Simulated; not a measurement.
**Dielectric response of KMgF3 (001), KF faces films**

Wanted: ε of perovskite KMgF3 (001), KF faces by finite fields on slabs, and the band edges against the vacuum where run.

Main program and level: unnamed code; plane-wave DFT, PBEsol, built-in PAW.

### Step 1. Starting point

The cell holds 12 atoms: 3 K, 7 F and 2 Mg. Cell: a = 3.990 Å, b = 3.990 Å, c = 25.980 Å, α = 90.0°, β = 90.0°, γ = 90.0°. It derives from KMgF3 (perovskite KMgF3). Vacuum lies along c.

### Step 2. Relaxation, 12 atoms, units 2

The structure is relaxed first, because levels and dipoles at a surface follow the positions of the outer atoms.

input.yaml

```yaml
crystal:
  lattice:
    - [3.99, 0.0, 0.0]
    - [0.0, 3.99, 0.0]
    - [0.0, 0.0, 25.98]
  atoms:
    - { symbol: K, position: [0.0, 0.0, 0.3464203233] }
    - { symbol: F, position: [0.5, 0.5, 0.3464203233] }
    - { symbol: Mg, position: [0.5, 0.5, 0.4232101617] }
    - { symbol: F, position: [0.0, 0.5, 0.4232101617] }
    - { symbol: F, position: [0.5, 0.0, 0.4232101617] }
    - { symbol: K, position: [0.0, 0.0, 0.5] }
    - { symbol: F, position: [0.5, 0.5, 0.5] }
    - { symbol: Mg, position: [0.5, 0.5, 0.5767898383] }
    - { symbol: F, position: [0.0, 0.5, 0.5767898383] }
    - { symbol: F, position: [0.5, 0.0, 0.5767898383] }
    - { symbol: K, position: [0.0, 0.0, 0.6535796767] }
    - { symbol: F, position: [0.5, 0.5, 0.6535796767] }
kpoints:
  mp_grid: { grid: [8, 8, 1] }
hamiltonian:
  xc: pbesol
scf:
  occupations: { method: fixed }
  convergence: { dr2_threshold: 1.0e-09 }
efield:
  axis: 3
  dipole_correction: true
  ramp_position: 0.97
  ramp_width: 0.06
relax:
  f_tol: 0.003
  max_steps: 100
output:
  eigenvalues: true
  write_potential: true
  write_density: true
  volumetric_format: npy
```

The run is started by

```console
$ dft run input.yaml --threads 4 --pin off --max-ram 12288MiB --backend cpu --events-out ev --progress --plain --runs-dir out
```

Numbers of over 12 decimals in the logs are rounded to 6 here.

Log:

```text
Engine: dft, aarch64-unknown-linux-gnu
Pseudopotentials: kind: paw
Pseudopotential: K, paw, valence charge 9, recommended cutoff 420 eV (normal), K.paw
Pseudopotential: F, paw, valence charge 7, recommended cutoff 420 eV (normal), F.paw
Pseudopotential: Mg, paw, valence charge 10, recommended cutoff 420 eV (normal), Mg.paw
Functional definition: PBEsol
  exchange = pbesol_x
  correlation = pbesol_c
Crystal: 12 atoms, lattice volume = 413.604 Å³
Basis set: ecut = 420 eV, 8087 PW (Γ), exchange–correlation on 54×54×360 points (8 copies of the dense FFT grid, shifted against one another)
Bands: 60, of which v1, the nominal top of the filled ones, is band 48 counted from 1 (47 counted from 0)
Symmetry: 8 space group operations
k-points: 15 of 64
Non-local potential: K, projectors of the file, l = 0: 3, l = 1: 2, l = 2: 2
Non-local potential: F, projectors of the file, l = 0: 2, l = 1: 2, l = 2: 1
Non-local potential: Mg, projectors of the file, l = 0: 3, l = 1: 2, l = 2: 1
PAW form: soft (Blöchl's): semilocal exchange-correlation on the pseudo side does not see the compensation charge
PAW frozen core: K, regenerated for the run's functional, and the local potential with it (the file was generated under x = pbe(κ = 0.804, μ = 0.219515), c = pbe(β = 0.066725))
PAW frozen core: F, regenerated for the run's functional, and the local potential with it (the file was generated under x = pbe(κ = 0.804, μ = 0.219515), c = pbe(β = 0.066725))
PAW frozen core: Mg, regenerated for the run's functional, and the local potential with it (the file was generated under x = pbe(κ = 0.804, μ = 0.219515), c = pbe(β = 0.066725))
PAW one-centre angular grid: K, 110 points (default); XC on 64 Gauss nodes
PAW one-centre angular grid: F, 110 points (default); XC on 64 Gauss nodes
PAW one-centre angular grid: Mg, 110 points (default); XC on 64 Gauss nodes
Initial density: superposition of atomic densities (neutral atoms: chi_scale 0, normalization atom), corrected by the library's trained network
Initial wavefunctions: pseudopotential atomic-orbital guess
Functional: x = pbesol(κ = 0.804, μ = 0.123457), c = pbesol(β = 0.046)
SCF iter   1: F=—  HF=-13993.753148 eV  |F-HF|=—  |Δ(HF+E_count)|=         —  Δρ=7.97e-3  dr2=1.61e-1  ethr=1.77e-3  p=0.000 e·Å  D=4.60e-15 V/Å  ΔV_dip=-0.00 eV  dr2_dipole=3.81e-10  V_vac-E_F(+/−)=6.01/6.01 eV  ⟨swp⟩=4.8  Hψ=3077  notcnv=0  defer=134
efield: sawtooth ramp at fractional position 0.9700 (set: `efield.ramp_position`, or a place that a band, a saddle search or an elastic batch's reference lends), width 0.0600; the density the first Hamiltonian is built on has a dipole p = 0.000 e·Å; the dipole correction subtracts the counter field D = 4.60e-15 V/Å, which shifts the + side's vacuum level by -0.00 eV against the − side's; the planar-averaged density in the ramp window peaks in size at 6.3e-6 e/Å³
preconditioner: auto → Resta (q_TF=auto, 2.139 Å⁻¹)  ε∞=2.0  [insulator: Δε(μ)=5.233 eV  Ē_g=15.515 eV  n_scr=60 (ndim 8)  ℏωp=15.7 eV  f_vac=0.595  ε∞_Penn≈2.0  vacuum switching on, ρ_ref=1.7e-2 e/Å³]
SCF iter   2: F=—  HF=-13993.707518 eV  |F-HF|=—  |Δ(HF+E_count)|=   4.56e-2  Δρ=2.20e-3  dr2=9.36e-3  ethr=1.68e-4  p=-0.000 e·Å  D=-4.46e-6 V/Å  ΔV_dip=0.00 eV  dr2_dipole=1.43e-10  V_vac-E_F(+/−)=6.23/6.23 eV  ⟨swp⟩=2.1  Hψ=1642  notcnv=0  defer=150
density mixer auto → msr1: gapped (density of states about μ 0.00 of a free-electron gas's, 60 screened modes)
SCF iter   3: F=—  HF=-13993.704843 eV  |F-HF|=—  |Δ(HF+E_count)|=   2.67e-3  Δρ=4.94e-4  dr2=7.50e-4  ethr=9.75e-6  p=-0.000 e·Å  D=-2.29e-6 V/Å  ΔV_dip=0.00 eV  dr2_dipole=3.63e-11  V_vac-E_F(+/−)=6.15/6.15 eV  ⟨swp⟩=2.9  Hψ=1441  notcnv=0  defer=150
SCF iter   4: F=—  HF=-13993.705023 eV  |F-HF|=—  |Δ(HF+E_count)|=   1.80e-4  Δρ=1.95e-4  dr2=8.89e-5  ethr=7.81e-7  p=0.000 e·Å  D=3.02e-7 V/Å  ΔV_dip=-0.00 eV  dr2_dipole=5.23e-13  V_vac-E_F(+/−)=6.12/6.12 eV  ⟨swp⟩=3.2  Hψ=1484  notcnv=0  defer=150
SCF iter   5: F=—  HF=-13993.705047 eV  |F-HF|=—  |Δ(HF+E_count)|=   2.40e-5  Δρ=6.20e-5  dr2=8.06e-6  ethr=9.26e-8  p=0.000 e·Å  D=2.73e-7 V/Å  ΔV_dip=-0.00 eV  dr2_dipole=4.79e-13  V_vac-E_F(+/−)=6.11/6.11 eV  ⟨swp⟩=2.2  Hψ=1333  notcnv=0  defer=150
SCF iter   6: F=—  HF=-13993.705271 eV  |F-HF|=—  |Δ(HF+E_count)|=   2.24e-4  Δρ=1.14e-5  dr2=4.02e-7  ethr=8.40e-9  p=-0.000 e·Å  D=-7.83e-9 V/Å  ΔV_dip=0.00 eV  dr2_dipole=1.45e-16  V_vac-E_F(+/−)=6.11/6.11 eV  ⟨swp⟩=2.0  Hψ=1443  notcnv=0  defer=150
SCF iter   7: F=—  HF=-13993.705272 eV  |F-HF|=—  |Δ(HF+E_count)|=   4.85e-7  Δρ=4.34e-6  dr2=3.90e-8  ethr=4.19e-10  p=0.000 e·Å  D=6.11e-8 V/Å  ΔV_dip=-0.00 eV  dr2_dipole=8.40e-14  V_vac-E_F(+/−)=6.11/6.11 eV  ⟨swp⟩=2.0  Hψ=1395  notcnv=0  defer=150
SCF iter   8: F=—  HF=-13993.705272 eV  |F-HF|=—  |Δ(HF+E_count)|=   9.55e-9  Δρ=1.95e-6  dr2=8.27e-9  ethr=4.06e-11  p=-0.000 e·Å  D=-6.87e-9 V/Å  ΔV_dip=0.00 eV  dr2_dipole=1.21e-16  V_vac-E_F(+/−)=6.11/6.11 eV  ⟨swp⟩=2.0  Hψ=1361  notcnv=0  defer=150
iter 9 did not close the SCF: its close was put off until two iterations running show no level that it waits for move by more than its bar (scf_convergence_deferred on its scf_iter line)
SCF iter   9: F=-13993.705272 eV  HF=-13993.705272 eV  |F-HF|=1.56e-10  |Δ(HF+E_count)|=  8.51e-10  Δρ=2.29e-7  dr2=1.33e-10  ethr=1.04e-12  p=-0.000 e·Å  D=-1.71e-8 V/Å  ΔV_dip=0.00 eV  dr2_dipole=1.31e-15  V_vac-E_F(+/−)=6.11/6.11 eV  ⟨swp⟩=19.3  Hψ=7640  notcnv=0
iter 10 did not close the SCF: its close was put off until two iterations running show no level that it waits for move by more than its bar (scf_convergence_deferred on its scf_iter line)
SCF iter  10: F=-13993.705272 eV  HF=-13993.705272 eV  |F-HF|=8.00e-11  |Δ(HF+E_count)|=  2.91e-11  Δρ=3.97e-8  dr2=2.76e-12  ethr=1.00e-12  p=0.000 e·Å  D=1.70e-8 V/Å  ΔV_dip=-0.00 eV  dr2_dipole=1.41e-15  V_vac-E_F(+/−)=6.11/6.11 eV  ⟨swp⟩=6.4  Hψ=4581  notcnv=0
SCF iter  11: F=-13993.705272 eV  HF=-13993.705272 eV  |F-HF|=5.82e-11  |Δ(HF+E_count)|=  4.18e-11  Δρ=1.73e-8  dr2=7.07e-13  ethr=1.00e-12  p=0.000 e·Å  D=4.57e-10 V/Å  ΔV_dip=-0.00 eV  dr2_dipole=7.08e-17  V_vac-E_F(+/−)=6.11/6.11 eV  ⟨swp⟩=5.0  Hψ=4050  notcnv=0
SCF 1 converged in 11 iterations: F = -13993.705272 eV  dr2 = 7.07e-13
  greatest PAW one-centre occupation: 1.000 electrons in one spin orbital (limit 2), on the Mg atom at site 7 (counted from 0), in its partial waves of l = 0
relax step   1: F+E_penalty+E_count = -13993.70527153 eV  Δ(F+E_penalty+E_count) = +0.000e0 eV  max|allowed force component| = 2.615e-1 eV/Å  Δτ_max = 0.0000 Å  (11 SCF iters, accepted)
[...]
relax step   4: F+E_penalty+E_count = -13993.73241815 eV  Δ(F+E_penalty+E_count) = -2.297e-3 eV  max|allowed force component| = 2.724e-2 eV/Å  Δτ_max = 0.0101 Å  (8 SCF iters, accepted)
[...]
relax step   5: F+E_penalty+E_count = -13993.73260782 eV  Δ(F+E_penalty+E_count) = -1.897e-4 eV  max|allowed force component| = 3.289e-3 eV/Å  Δτ_max = 0.0050 Å  (7 SCF iters, accepted)
SCF iter   1: F=—  HF=-13993.732381 eV  |F-HF|=—  |Δ(HF+E_count)|=         —  Δρ=3.36e-5  dr2=5.73e-6  ethr=1.16e-7  p=-0.000 e·Å  D=-2.18e-9 V/Å  ΔV_dip=0.00 eV  dr2_dipole=1.64e-15  V_vac-E_F(+/−)=6.47/6.47 eV  ⟨swp⟩=2.1  Hψ=1666  notcnv=0  defer=150
efield: sawtooth ramp at fractional position 0.9700 (set: `efield.ramp_position`, or a place that a band, a saddle search or an elastic batch's reference lends), width 0.0600; the density the first Hamiltonian is built on has a dipole p = -0.000 e·Å; the dipole correction subtracts the counter field D = -2.18e-9 V/Å, which shifts the + side's vacuum level by +0.00 eV against the − side's; the planar-averaged density in the ramp window peaks in size at 8.0e-8 e/Å³
preconditioner: auto → Resta (q_TF=auto, 2.139 Å⁻¹)  ε∞=2.0  [insulator: Δε(μ)=5.824 eV  Ē_g=15.930 eV  n_scr=60 (ndim 8)  ℏωp=15.7 eV  f_vac=0.599  ε∞_Penn≈2.0  vacuum switching on, ρ_ref=1.8e-2 e/Å³]
SCF iter   2: F=—  HF=-13993.732613 eV  |F-HF|=—  |Δ(HF+E_count)|=   2.32e-4  Δρ=1.67e-5  dr2=1.27e-6  ethr=5.97e-9  p=0.000 e·Å  D=7.92e-9 V/Å  ΔV_dip=-0.00 eV  dr2_dipole=3.65e-16  V_vac-E_F(+/−)=6.47/6.47 eV  ⟨swp⟩=2.0  Hψ=1174  notcnv=0  defer=106  κ⁻¹=1.0e0(r=1)
density mixer auto → broyden: gapped, where msr1 would fit the directions that read negative (density of states about μ 0.00 of a free-electron gas's, 60 screened modes)
SCF iter   3: F=—  HF=-13993.732613 eV  |F-HF|=—  |Δ(HF+E_count)|=   5.45e-8  Δρ=5.35e-6  dr2=6.90e-8  ethr=1.32e-9  p=0.000 e·Å  D=1.60e-8 V/Å  ΔV_dip=-0.00 eV  dr2_dipole=1.43e-15  V_vac-E_F(+/−)=6.47/6.47 eV  ⟨swp⟩=2.0  Hψ=1281  notcnv=0  defer=125  κ⁻¹=1.1e-1(r=2)
SCF iter   4: F=—  HF=-13993.732613 eV  |F-HF|=—  |Δ(HF+E_count)|=   3.91e-9  Δρ=2.24e-6  dr2=1.02e-8  ethr=7.19e-11  p=0.000 e·Å  D=7.95e-9 V/Å  ΔV_dip=-0.00 eV  dr2_dipole=1.92e-16  V_vac-E_F(+/−)=6.47/6.47 eV  ⟨swp⟩=2.0  Hψ=1362  notcnv=0  defer=137  κ⁻¹=6.2e-3(r=3)
iter 5 did not close the SCF: its close was put off until two iterations running show no level that it waits for move by more than its bar (scf_convergence_deferred on its scf_iter line)
SCF iter   5: F=-13993.732613 eV  HF=-13993.732613 eV  |F-HF|=4.97e-10  |Δ(HF+E_count)|=   4.80e-9  Δρ=4.34e-7  dr2=3.63e-10  ethr=1.04e-12  p=0.000 e·Å  D=1.79e-9 V/Å  ΔV_dip=-0.00 eV  dr2_dipole=8.00e-18  V_vac-E_F(+/−)=6.47/6.47 eV  ⟨swp⟩=10.6  Hψ=6276  notcnv=0  κ⁻¹=4.1e-4(r=4)
iter 6 did not close the SCF: its close was put off until two iterations running show no level that it waits for move by more than its bar (scf_convergence_deferred on its scf_iter line)
SCF iter   6: F=-13993.732613 eV  HF=-13993.732613 eV  |F-HF|=1.82e-11  |Δ(HF+E_count)|=  4.22e-10  Δρ=1.56e-7  dr2=3.64e-11  ethr=1.00e-12  p=0.000 e·Å  D=2.60e-9 V/Å  ΔV_dip=-0.00 eV  dr2_dipole=4.25e-17  V_vac-E_F(+/−)=6.47/6.47 eV  ⟨swp⟩=5.5  Hψ=4684  notcnv=0  κ⁻¹=4.7e-5(r=5)
SCF iter   7: F=-13993.732613 eV  HF=-13993.732613 eV  |F-HF|=2.18e-11  |Δ(HF+E_count)|=  4.91e-11  Δρ=5.92e-8  dr2=5.21e-12  ethr=1.00e-12  p=0.000 e·Å  D=4.56e-9 V/Å  ΔV_dip=-0.00 eV  dr2_dipole=5.40e-19  V_vac-E_F(+/−)=6.47/6.47 eV  ⟨swp⟩=5.7  Hψ=4185  notcnv=0
SCF 6 converged in 7 iterations: F = -13993.732613 eV  dr2 = 5.21e-12
relax step   6: F+E_penalty+E_count = -13993.73261259 eV  Δ(F+E_penalty+E_count) = -4.773e-6 eV  max|allowed force component| = 4.110e-4 eV/Å  Δτ_max = 0.0009 Å  (7 SCF iters, accepted)
WARN: The output density's exchange-correlation potential varies sharply where the density is thin. Do not read a vacuum level from v_tot or v_xc, or from such a field of the output density. On a cell that repeats whose density bears no net charge and no dipole along the vacuum's axis use v_es (v_loc + v_h of the components); under efield.dipole_correction with no amplitude use v_es + v_field, which holds any externa [...]
SCF converged after 7 iterations
Stability not checked: this state was not tested for a lower state beside it, because the mixer in use, unlike msr1, does not test its closes by its own steps (another_mixer; see scf.mixing.algorithm and scf.lower_state_search)
Free energy (F): -13993.732613 eV
Harris-Foulkes:  -13993.732613 eV  (|F-HF|=2.18e-11)
Internal energy: -13993.732613 eV  (E = F + TS)
E sigma→0 (E₀):  -13993.732613 eV
Fermi energy:    -2.878372 eV
Dipole field:    D = 0.000000 V/Å  (p = 0.000000 e·Å, saw-weighted, corrected)
Work function:   Φ+ = 6.4692 eV   Φ− = 6.4690 eV
Levels:          The Fermi level and band energies are counted from a zero that moves with the ramp; work functions are not
--- Per-component energies (eV) ---
  E_band       = -1656.488245
  E_kinetic    = 2366.870908
  E_local      = -101582.476677  (includes V_loc(G=0)·N_el)
  E_nonlocal   = 748.060725
  E_hartree    = 49347.908930
  E_xc         = -1014.504926
  E_vxc        = -1283.582621  (∫ρ·V_xc dr)
  E_paw        = -4203.133999  (= ΣΔE_a)
  E_vpaw       = -601.192823  (= ΣTr[D̂ρ^β])
  E_aug_tail   = 0.014257  (compensation charges beyond the density's cutoff)
  E_efield     = 0.000000  (sawtooth field / dipole correction)
  E_vefield    = -0.000000  (∫n·V_field dr)
  E_ewald      = 40342.789691
  E_core_change = 0.738478  (= ΣΔE_core)
  E_smearing   = -0.000000  (= −TS)
  E_closure    = -0.000000  (closes the sum)
  Σ components = -13993.732613   (vs F -13993.732613, Δ=0.00e0)
--- Forces (eV/Å), atoms counted from 1 ---
  atom   1  K      0.00000000     0.00000000    -0.00034560
  atom   2  F      0.00000000     0.00000000    -0.00041099
  atom   3  Mg     0.00000000     0.00000000    -0.00020460
  atom   4  F      0.00000000     0.00000000     0.00004602
  atom   5  F      0.00000000     0.00000000     0.00004602
  atom   6  K      0.00000000     0.00000000    -0.00000003
  atom   7  F      0.00000000     0.00000000     0.00000001
  atom   8  Mg     0.00000000     0.00000000     0.00020455
  atom   9  F      0.00000000     0.00000000    -0.00004595
  atom  10  F      0.00000000     0.00000000    -0.00004595
  atom  11  K      0.00000000     0.00000000     0.00034546
  atom  12  F      0.00000000     0.00000000     0.00041096
  max |Σ_I F_I| component: 1.13e-7 eV/Å
--- Band table (eV; the first three rows and the last of 15) ---
  k-point 0: bands = [... 44 lower, -2.9950, -2.9950, -2.9721, -2.9721, 2.9519, 3.0136, 3.7813, 4.4357, ... 8 higher]
  k-point 1: bands = [... 44 lower, -3.0226, -3.0195, -2.9951, -2.9789, 3.1188, 3.1689, 3.9413, 4.5978, ... 8 higher]
  k-point 2: bands = [... 44 lower, -3.0781, -3.0498, -3.0092, -2.9907, 3.5853, 3.6179, 4.4038, 5.0666, ... 8 higher]
  k-point 14: bands = [... 44 lower, -2.9873, -2.9873, -2.8784, -2.8784, 6.6674, 6.6674, 6.7369, 6.7369, ... 8 higher]
--- Relaxed structure (6 steps of the walk, 5 accepted, 0 SCFs on fresh bases) ---
  F+E_penalty+E_count = -13993.73261259 eV   max|allowed force component| = 4.110e-4 eV/Å
  atoms:
    - { symbol: K, position: [0, 0.0, 0.350015] }
    - { symbol: F, position: [0.5, 0.5, 0.346577] }
    - { symbol: Mg, position: [0.5, 0.5, 0.422662] }
    - { symbol: F, position: [0, 0.5, 0.423518] }
    - { symbol: F, position: [0.5, 0.0, 0.423518] }
    - { symbol: K, position: [0, 0.0, 0.500000] }
    - { symbol: F, position: [0.5, 0.5, 0.500000] }
    - { symbol: Mg, position: [0.5, 0.5, 0.577338] }
    - { symbol: F, position: [0, 0.5, 0.576482] }
    - { symbol: F, position: [0.5, 0.0, 0.576482] }
    - { symbol: K, position: [0, 0.0, 0.649985] }
    - { symbol: F, position: [0.5, 0.5, 0.653423] }
```

It took 77 s on 4 threads of Arm Neoverse V1, shared host; peak memory 0.97 GiB.

Step by step:

| step | energy less that of the first step (eV) | largest force component (eV/Å) |
| --- | --- | --- |
| 1 | 0.0000 | 0.2615 |
| 2 | 0.0189 | 0.3990 |
| 3 | -0.0248 | 0.1837 |
| 4 | -0.0271 | 0.0272 |
| 5 | -0.0273 | 0.0033 |
| 6 | -0.0273 | 0.0004 |

Relaxation step 2 was tried and not accepted.

Forces are held to the 8 operations that the run works with; a distortion that breaks them can't arise in this run.

The atoms that moved most (Å):

| atom | dx | dy | dz | length |
| --- | --- | --- | --- | --- |
| K1 | 0.000 | 0.000 | 0.093 | 0.093 |
| K11 | 0.000 | 0.000 | -0.093 | 0.093 |
| Mg8 | 0.000 | 0.000 | 0.014 | 0.014 |
| Mg3 | 0.000 | 0.000 | -0.014 | 0.014 |
| F9 | 0.000 | 0.000 | -0.008 | 0.008 |
| F10 | 0.000 | 0.000 | -0.008 | 0.008 |
| F5 | 0.000 | 0.000 | 0.008 | 0.008 |
| F4 | 0.000 | 0.000 | 0.008 | 0.008 |

Numbers from this step:

```
gap on the k-mesh             : 5.830 eV
dipole along the normal       : 1.20e-8 e·Å
ionisation energy, upper face : 6.469 eV
electron affinity, upper face : 0.6389 eV
```

Running mean over 3.99 Å of the planar mean; the ramp of the sawtooth is left out. Table of electron's electrostatic potential energy less the highest filled level by z:

z (Å), electron's electrostatic potential energy less the highest filled level (eV) and a bar from the least value:
```
      3.5       6.47 ##############################
      4.0       6.47 ##############################
      4.5       6.47 ##############################
      5.0       6.47 ##############################
      5.5       6.46 ##############################
      6.0       6.43 ##############################
      6.5       6.18 #############################
      7.0       5.17 ########################
      7.5       4.04 ###################
      8.0       3.57 #################
      8.5       3.17 ###############
      9.0       1.75 #########
      9.5       0.34 ##
     10.0       0.02 #
     10.5      -0.08 
     11.0      -0.15 
     11.5      -0.09 
     12.0       0.02 #
     12.5       0.06 #
     13.0       0.07 #
     13.5       0.06 #
     14.0       0.01 #
     14.5      -0.09 
     15.0      -0.15 
     15.5      -0.08 
     16.0       0.03 #
     16.5       0.38 ##
     17.0       1.82 #########
     17.5       3.20 ###############
     18.0       3.58 #################
     18.5       4.07 ###################
     19.0       5.22 ########################
     19.5       6.20 #############################
     20.0       6.43 ##############################
     20.5       6.46 ##############################
     21.0       6.47 ##############################
     21.5       6.47 ##############################
     22.0       6.47 ##############################
     22.5       6.47 ##############################
```

The relaxation took 6 steps and lowered the energy by 0.027 eV; the largest force on the free atoms ends at 4.1e-4 eV/Å.

The gap is 5.83 eV, with the valence edge 6.47 eV and the conduction edge 0.64 eV under the upper vacuum level.

(Continued in part 2 of 4.)

[Logs are printed without paths, hosts, clocks, repeated set-up lines and the standing remarks that a program may print on its own settings, such as how far it seeks lower states.]

[Hosts, paths, dates, database ids (printed as entryN), source tags and the programs' standing remarks are cut or masked in the printed files.]

[Maps of the electrostatic potential energy from the program leave out the sawtooth potential of an applied field or a dipole correction, so their vacuum need not be flat; planar profiles and work functions include it.]
